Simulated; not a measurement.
# Phonons of LaPdAu in the AlB2 type, part 3 of 3

Question: is the lattice of LaPdAu in the AlB2 type stable, and if so, what are its coupling constant and resistivity?

DFT PBE, scalar-relativistic, plane waves, PAW; PAW set soft_1.

So far, highest frequency, solved or plainly interpolated (cm⁻¹): step 5 (phonons by linear response: q 2×2×2, k 4×4×4) 164. Also lowest on path (cm⁻¹): step 5 -45.5. The relaxed cell has a = 4.675, c = 3.793 Å (conventional setting).

The structure was built from a prototype and need not be the compound's stable phase.

**6. Phonons: q 3×3×2, k 6×6×6**

An imaginary mode on so few k-points may come from the sampling, so the phonons are repeated with another q and k mesh.

input.yaml reads:

```yaml
crystal:
  lattice:
    - [4.6746223494, -3.1927e-06, 0.0]
    - [-2.3373084098, 4.048343304, 0.0]
    - [0.0, 0.0, 3.7927516722]
  atoms:
    - { symbol: La, position: [0.0, 0.0, 0.0] }
    - { symbol: Au, position: [0.3333333333, 0.6666666667, 0.5] }
    - { symbol: Pd, position: [0.6666666667, 0.3333333333, 0.5] }
kpoints:
  mp_grid: { grid: [6, 6, 6] }
hamiltonian:
  xc: pbe
  pseudopotentials: { kind: paw, paw: { folder: soft_1 } }
scf:
  occupations: { method: methfessel_paxton, width: 0.2 }
output:
  eigenvalues: true
phonons:
  method: dfpt
  qmesh: [3, 3, 2]
  temperatures: { t_max: 1000, t_step: 50 }
  qpath:
    path:
      - [[0.0, 0.0, 0.0], [0.5, 0.0, 0.0], [0.33333333, 0.33333333, 0.0], [0.0, 0.0, 0.0], [0.0, 0.0, 0.5], [0.5, 0.0, 0.5], [0.33333333, 0.33333333, 0.5], [0.0, 0.0, 0.5]]
      - [[0.5, 0.0, 0.5], [0.5, 0.0, 0.0]]
      - [[0.33333333, 0.33333333, 0.5], [0.33333333, 0.33333333, 0.0]]
    npoints: 10
```

Run with:

```sh
dft run input.yaml --threads 4 --pin off --max-ram 12288MiB --backend cpu --events-out ev --progress --plain --runs-dir out
```

Numbers of over 12 decimals in the logs are rounded to 6 here.

Output:

```text
[...]
Crystal: 3 atoms, lattice volume = 71.776 Å³
Basis set: ecut = 420 eV, 1387 PW (Γ), exchange–correlation on 64×64×54 points (8 copies of the dense FFT grid, shifted against one another)
Bands: 29, of which v1, the nominal top of the filled ones, is band 24 counted from 1 (23 counted from 0)
Symmetry: 12 space group operations
k-points: 28 of 216 (time reversal used)
[...]
SCF iter   1: F=—  HF=-26405.097206 eV  |F-HF|=—  |Δ(HF+E_count)|=         —  Δρ=1.06e0  dr2=1.44e3  ethr=3.10e-3  ⟨swp⟩=4.3  Hψ=5746  notcnv=0
[...]
SCF iter  19: F=-26376.796274 eV  HF=-26376.796274 eV  |F-HF|=1.09e-11  |Δ(HF+E_count)|=  1.09e-11  S|Δr|=    0.00e0  Δρ=3.33e-8  dr2=1.32e-12  ethr=1.00e-12  ⟨swp⟩=6.5  Hψ=4090  notcnv=0
SCF 1 converged in 19 iterations: F = -26376.796274 eV  dr2 = 1.32e-12
[...]
SCF iter   3: F=-26376.796274 eV  HF=-26376.796274 eV  |F-HF|=1.09e-11  |Δ(HF+E_count)|=  7.28e-12  S|Δr|=    0.00e0  Δρ=8.91e-8  dr2=6.64e-12  ethr=1.00e-12  ⟨swp⟩=3.8  Hψ=1909  notcnv=0
SCF 2 converged in 3 iterations: F = -26376.796274 eV  dr2 = 6.64e-12
[...]
SCF converged after 19 iterations
[...]
Free energy (F): -26376.796274 eV
[...]
Internal energy: -26376.793076 eV  (E = F + TS)
E sigma→0 (E₀):  -26376.795475 eV
Entropy (-TS):   -0.003198 eV (-1.066 meV/atom)
Fermi energy:    14.650160 eV
[...]
--- Band table (eV; the first three rows and the last of 28) ---
  k-point 0: bands = [... 20 lower, 11.8487, 12.3403, 12.3403, 14.9637, 14.9637, 15.4162, 16.1825, 16.2540, ... 6 higher]
  k-point 1: bands = [... 20 lower, 12.0557, 12.3772, 12.3772, 15.3473, 15.3473, 15.7287, 16.0688, 16.1635, ... 6 higher]
  k-point 2: bands = [... 20 lower, 12.3816, 12.3816, 12.5009, 14.6011, 15.8858, 15.8858, 16.1020, 16.1568, ... 6 higher]
  k-point 27: bands = [... 20 lower, 12.3468, 12.5188, 13.2827, 13.4098, 14.8277, 15.1832, 16.1470, 16.3352, ... 6 higher]
[...]
ASR residual: 7.846e-5 → 0.000e0 eV/Å²; symmetrization residual: 3.443e-5 eV/Å²
  ASR residual per site (eV/Å²): 1.16e-5 4.68e-5 7.85e-5
  Γ frequencies (cm⁻¹): 0.00 0.00 0.00 23.41 74.79 74.79 75.95 150.93 150.93
--- Phonons (arbitrary-q DFPT): 6 irreducible q on the 3×3×2 mesh ---
[...]
interpolated dispersion: 93 rows × 9 modes
[...]
```

Run time: 2.7 min. Hardware: 4 threads of Intel Xeon Platinum 8488C (Sapphire Rapids), shared host; peak memory 1.3 GiB.

Numbers from this step:

| Property | Result |
| --- | --- |
| share of imaginary modes in the plain interpolation between solved wavevectors | 0.1192 |
| highest frequency, solved or plainly interpolated | 166.9 cm⁻¹ |

Solved on the 3×3×2 mesh alone; all other wavevectors are interpolated. The phonon branches at the labelled points (cm⁻¹):

```csv
point,branch 1,branch 2,branch 3,branch 4,branch 5,branch 6,branch 7,branch 8,branch 9
Γ,0,0,0,23,75,75,76,151,151
halfway,-15,24,34,61,73,75,81,146,156
M,-20,38,44,62,74,77,91,141,162
halfway,-25,40,45,57,73,75,100,136,165
K,-30,41,46,60,61,76,111,128,167
halfway,-18,28,36,61,75,79,81,144,158
Γ,0,0,0,23,75,75,76,151,151
halfway,-24,26,26,47,68,68,101,151,151
A,-41,48,48,51,51,59,124,151,151
halfway,-39,34,35,59,59,68,113,146,154
L,-31,-2,17,68,75,77,107,143,160
halfway,-30,-22,10,67,78,91,112,138,162
H,-31,-30,13,67,80,106,116,131,165
halfway,-37,25,31,61,66,70,113,144,156
A,-41,48,48,51,51,59,124,151,151
jump to L,-31,-2,17,68,75,77,107,143,160
halfway,-5,18,32,65,75,82,95,142,161
M,-20,38,44,62,74,77,91,141,162
jump to H,-31,-30,13,67,80,106,116,131,165
halfway,-31,20,30,64,73,98,108,130,166
K,-30,41,46,60,61,76,111,128,167
```

The phonon branches as a text plot (rows in cm⁻¹):

```
    163 |    **********               *********     *************
    154 |****          ***************         *****
    145 |  *****       **          ******     ***   ******
    137 |       **  ***                  ** **
    128 |         **             *         *       *      *******
    119 |                       * **       ***   **
    111 |         **          **    *******   ***         *******
    102 |        *  *                     ***       **    ** *
     93 |     ***    *       *               *        ****    *
     85 |   **        *     *            *            **       *
     76 |********************         *********     **********  *
     67 |    **   * *        **    *********** **   ****  ******
     59 |   *  *********       **** **        ******    **     **
     50 |  *      **          *  ***             ***
     41 |    ********** *    *  *  *             *      **     **
     33 |  ****       ****  * **    **         **     ****   **
     24 |** *          * *** *        *       **     * *    * *
     16 |* *            *  **         *** ****      ***   ** *
      7 |**              * **          * *    *
     -2 |*                *             *             *
    -10 | **           ***   *                         *
    -19 |   *****     *                  *           *  **  *
    -28 |        *****        *        *******      *     *******
    -36 |                      ********       ******
         Γ     M   K      Γ      A      L  H      A|L    M|H    K
```

Lowest modes at the softest wavevector of the mesh. The modes at q = (0.000, 0.000, 0.500) (shares of kinetic energy by element, %) (negative means imaginary):

```csv
mode,frequency (cm⁻¹),La %,Au %,Pd %
1,-40.7,0,27,73
2,47.7,0,63,37
3,47.7,0,63,37
4,51.1,100,0,0
5,51.1,100,0,0
6,59.1,0,73,27
```

Displacements in mode 1 (-40.7 cm⁻¹), the largest set to 1, in the home cell:
```
La1  0.00  0.00  0.00
Au2  0.00  0.00 -0.45
Pd3  0.00  0.00  1.00
```

Displacements in mode 6 (59.1 cm⁻¹), the largest set to 1, in the home cell:
```
La1 0.00 0.00 0.00
Au2 0.00 0.00 1.00
Pd3 0.00 0.00 0.83
```

The modes has structure finer than the step of the table below, so its rows give means over 5 cm⁻¹, whole bins alone (the curve runs from -50.4 to 182 cm⁻¹). Peaks (cm⁻¹: height): Au -18.3: 0.0195, 35.8: 0.0461, 75.3: 0.0367, 142.5: 0.0240, 160.0: 0.033; La 63.6: 0.0873, 75.3: 0.116; Pd -28.5: 0.0286, 34.3: 0.0326, 73.8: 0.0127, 142.5: 0.0532, 160.0: 0.0497.

Phonopy on the run's constants, 15x15x15 mesh, Gaussian sigma 2.0 cm⁻¹. Table of modes by wavenumber; means over each step; values in 1/cm⁻¹/cell:

```csv
wavenumber (cm⁻¹),Au,La,Pd
-45,1.6e-4,3.9e-6,4.5e-4
-40,0.00220,9.4e-5,0.00659
-35,0.00482,3.9e-4,0.0160
-30,0.0123,9.0e-4,0.0268
-25,0.0174,0.00173,0.0238
-20,0.0188,0.00342,0.0206
-15,0.0146,0.00323,0.0159
-10,0.00808,0.00214,0.00706
-5,0.00337,0.00114,0.00269
0,0.00138,4.1e-4,0.00126
5,0.00530,0.00124,0.00481
10,0.0106,0.00262,0.0100
15,0.0167,0.00473,0.0146
20,0.0189,0.00603,0.0141
25,0.0228,0.00746,0.0228
30,0.0301,0.00990,0.0254
35,0.0431,0.0131,0.0303
40,0.0309,0.00808,0.0168
45,0.0141,0.00308,0.00403
50,0.00723,0.00240,0.00305
55,0.0118,0.0126,0.00522
60,0.0186,0.0521,0.00749
65,0.0189,0.0808,0.00837
70,0.0210,0.0675,0.00858
75,0.0333,0.104,0.0113
80,0.0172,0.0551,0.00623
85,0.0118,0.0252,0.00483
90,0.0115,0.0207,0.00489
95,0.0123,0.0172,0.00495
100,0.0103,0.0191,0.00393
105,0.00878,0.0230,0.00356
110,0.00452,0.0273,0.00273
115,9.3e-4,0.0149,8.8e-4
120,6.3e-5,0.00367,7.3e-5
125,4.4e-5,6.1e-4,7.2e-4
130,0.00116,1.4e-4,0.00919
135,0.00634,5.0e-4,0.0240
140,0.0184,0.00124,0.0454
145,0.0206,8.7e-4,0.0416
150,0.0172,1.6e-4,0.0292
155,0.0225,2.5e-4,0.0353
160,0.0308,5.7e-4,0.0465
165,0.0175,3.6e-4,0.0259
170,0.00143,1.7e-5,0.00210
175,6.4e-6,0,8.5e-6
```

No LO-TO term; unit eigenvectors of the mass-weighted matrix. Modes at Γ, with each element's share of the kinetic energy:

```csv
mode,frequency (cm⁻¹),symmetry,La %,Au %,Pd %
1,0.0,unnamed,31,45,24
2,0.0,unnamed,31,45,24
3,0.0,unnamed,31,45,24
4,23.4,A2'',0,33,67
5,74.8,unnamed,68,17,15
6,74.8,unnamed,68,17,15
7,75.9,unnamed,68,23,9
8,150.9,E',0,38,61
9,150.9,E',0,38,61
```

Displacements in mode 4 (23.4 cm⁻¹), the largest set to 1:
```
La1  0.00  0.00 -0.04
Au2  0.00  0.00 -0.51
Pd3  0.00  0.00  1.00
```

Displacements in mode 8 (150.9 cm⁻¹), the largest set to 1:
```
La1  0.00  0.06  0.00
Au2  0.00 -0.58  0.00
Pd3  0.00  1.00  0.00
```

Among the solved wavevectors the lowest mode, translations apart, is -40.7 cm⁻¹, imaginary.

**7. Coupling and resistivity: q 3×3×2, k 6×6×6, scattering 8×8×8**

Phonons, couplings and the Boltzmann equation in one run.

input.yaml, as its differences from that of step 6:

```diff
@@ -28 +28,4 @@
     npoints: 10
+  electrical_resistivity:
+    mesh: [8, 8, 8]
+    temperatures: [20.0, 50.0, 77.0, 100.0, 150.0, 200.0, 300.0, 400.0, 600.0, 800.0]
```

Output:

```text
[the first part of the log is left out]
  E_xc         = -497.174511
  E_vxc        = -582.139038  (∫ρ·V_xc dr)
  E_paw        = -18959.761355  (= ΣΔE_a)
  E_vpaw       = -898.255445  (= ΣTr[D̂ρ^β])
  E_aug_tail   = 0.001798  (compensation charges beyond the density's cutoff)
  E_ewald      = -5550.699465
  E_smearing   = -0.003198  (= −TS)
  E_closure    = 0.000000  (closes the sum)
  Σ components = -26376.796274   (vs F -26376.796274, Δ=0.00e0)
--- Band table (eV; the first three rows and the last of 28) ---
  k-point 0: bands = ["-91.1829", "-69.5125", "-42.5324", "-42.5324", "-42.5090", "-35.2742", "-35.2742", "-35.2159", "-18.3977", "-2.0387", "-2.0387", "-1.7963", "8.0732", "9.5054", "10.1306", "10.1306", "10.2568", "10.2568", "11.7301", "11.7301", "11.8487", "12.3403", "12.3403", "14.9637", "14.9637", "15.4162", "16.1825", "16.2540", "16.3175", "16.3175", "16.4255", "16.5139", "16.5139", "18.7100"]
  k-point 1: bands = ["-91.1829", "-69.5125", "-42.5323", "-42.5323", "-42.5097", "-35.2741", "-35.2741", "-35.2169", "-18.3827", "-2.0180", "-2.0180", "-1.9972", "8.4410", "9.7407", "9.9812", "9.9812", "10.2088", "10.2088", "11.5965", "11.5965", "12.0557", "12.3772", "12.3772", "15.3473", "15.3473", "15.7287", "16.0688", "16.1635", "16.3500", "16.3500", "16.4286", "16.6141", "16.6141", "18.2768"]
  k-point 2: bands = ["-91.1829", "-69.5124", "-42.5322", "-42.5322", "-42.5111", "-35.2740", "-35.2740", "-35.2190", "-18.3524", "-2.3696", "-1.9760", "-1.9760", "9.1392", "9.7867", "9.7867", "9.9945", "9.9945", "10.5188", "11.4689", "11.4689", "12.3816", "12.3816", "12.5009", "14.6011", "15.8858", "15.8858", "16.1020", "16.1568", "16.4291", "16.4291", "16.4349", "17.2097", "17.2097", "17.6661"]
  k-point 27: bands = ["-91.1829", "-69.5124", "-42.5326", "-42.5313", "-42.5118", "-35.2754", "-35.2733", "-35.2200", "-18.3306", "-2.4767", "-2.0574", "-2.0540", "9.5548", "9.6809", "9.6923", "9.8190", "10.2888", "11.4859", "11.9175", "11.9777", "12.3468", "12.5188", "13.2827", "13.4098", "14.8277", "15.1832", "16.1470", "16.3352", "16.3822", "16.4072", "16.4652", "16.5038", "16.5146", "16.5233"]
--- Phonons (Γ-DFPT): 6 representative perturbations + reference (Σ response iterations 28) ---
  ASR residual: 1.780e-5 → 0.000e0 eV/Å²; symmetrization residual: 5.117e-7 eV/Å²
  ASR residual per site (eV/Å²): 7.56e-6 3.35e-6 1.78e-5
  Γ frequencies (cm⁻¹): 0.00 0.00 0.00 23.41 74.79 74.79 75.95 150.93 150.93
--- Phonons (arbitrary-q DFPT): 6 irreducible q on the 3×3×2 mesh ---
  q = [0.0000, 0.0000, 0.0000] (star 1, of the zone-centre solve; hermiticity 1.46e-7, symmetrization 3.63e-9): -0.00 -0.00 0.00 23.41 74.79 74.79 75.95 150.93 150.93
  q = [0.0000, 0.0000, -0.5000] (star 1, 6 solved perturbations in 324 linear systems a pass and spin channel, the states on 80 of 216 k-point pairs; hermiticity 6.99e-8, symmetrization 4.73e-9): -40.71 47.68 47.68 51.08 51.08 59.06 123.84 151.38 151.38
  q = [0.0000, 0.3333, 0.0000] (star 6, 9 solved perturbations in 1116 linear systems a pass and spin channel, the states on 144 of 216 k-point pairs; hermiticity 1.18e-7, symmetrization 1.05e-8): -18.71 31.33 38.70 69.08 71.51 74.80 85.23 143.58 158.67
  q = [0.0000, 0.3333, -0.5000] (star 6, 9 solved perturbations in 1116 linear systems a pass and spin channel, the states on 144 of 216 k-point pairs; hermiticity 1.28e-7, symmetrization 2.04e-8): -36.17 25.66 26.63 63.28 66.73 71.67 110.11 144.19 156.67
  q = [0.3333, 0.3333, 0.0000] (star 2, 6 solved perturbations in 552 linear systems a pass and spin channel, the states on 144 of 216 k-point pairs; hermiticity 6.40e-8, symmetrization 2.97e-9): -30.02 41.29 46.48 60.51 61.05 75.87 111.16 128.04 166.95
  q = [0.3333, 0.3333, -0.5000] (star 2, 6 solved perturbations in 552 linear systems a pass and spin channel, the states on 144 of 216 k-point pairs; hermiticity 8.40e-8, symmetrization 9.75e-9): -31.38 -30.03 13.05 67.43 79.68 105.45 115.70 131.06 164.82
  sum rule: each row above includes the acoustic sum rule's correction from the zone centre's row sums; it moved no ω² by more than (0.21 cm⁻¹)²
  mesh force constants: q→R imaginary residual 1.33e-16; ASR residual 1.780e-5 → 0.000e0 eV/Å²; symmetrization residual 4.441e-15 eV/Å²
  interpolated dispersion: 93 rows × 9 modes
  density of states and harmonic sums: on the 15×15×16 q-mesh, interpolated from the force constants of a 3×3×2 supercell (no non-analytic term)
  largest difference from the sums on the solved wave vectors: F 5.78e-2 eV, S 6.84e-5 and C_V 1.12e-5 eV/K
  zero-point energy: 0.041194 eV/cell   skipped modes (ω ≤ 0): 264, of them read as no rigid motion or as one in doubt: 261 (1.099e0 modes/cell left out, lowest -40.71 cm⁻¹)   left out of the sums: 1.22e-1 of the cell's modes: C_V's classical limit lies that fraction below 3 k_B per atom; for a crystal, a wire or a layer, F and S can be off by more, and a phonons.interpolated_qmesh denser along its periods is the remedy for the sampling
Error: electrical resistivity: the mode of lowest frequency at the wavevector [0.0000, 0.0000, -0.5000] is imaginary, -40.71 cm⁻¹ (written negative): the force constants describe an unstable lattice; relax the structure, enlarge phonons.supercell (under dfpt, kpoints.mp_grid), or, with a block electrical_resistivity or superconductivity, name a file of force constants under which the crystal is stable (phonons.electron_phonon_force_constants)
The harmonic force constants that this run solved are whole in <dir>
```

Wall time 3.5 min (4 threads); peak memory 1.3 GiB.

The run ended with an error.

The program's message: “electrical resistivity: the mode of lowest frequency at the wavevector [0.0000, 0.0000, -0.5000] is imaginary, -40.71 cm⁻¹ (written negative): the force constants describe an unstable lattice; relax t …”

The run stops because a mode is imaginary on the scattering mesh, where no scattering rate is defined; denser k meshes, other smearings and, between solved wavevectors, finer q meshes show whether the instability is real.

**8. Outcome**

| Property | Result |
| --- | --- |
| phonon run of the rows without a label of their own | PBE, q 3×3×2, k 6×6×6 |
| softest mode on the q mesh | -40.7 cm⁻¹ at q = (0, 0, 0.5) |
| highest frequency, solved or plainly interpolated | 167 cm⁻¹ |

The lattice is dynamically unstable at this level: a mode at q = (0, 0, 0.5) is imaginary, 40.7i cm⁻¹, so no harmonic coupling constant or resistivity is defined for this structure. These meshes are coarse, and single modes of a metal can move by tens of cm⁻¹ with the k mesh. The mode is weak and these meshes are coarse, so a denser k mesh or another smearing could remove it. Spin–orbit coupling, left out here, matters for Au. The phonon runs are not spin-polarised. The structure was built by hand as an ordered model, and its stability against other phases was not tested.

[Logs are printed without paths, hosts, clocks, repeated set-up lines and the standing remarks that a program may print on its own settings, such as how far it seeks lower states.]

[Hosts, paths, dates, database ids (printed as entryN), source tags and the programs' standing remarks are cut or masked in the printed files.]
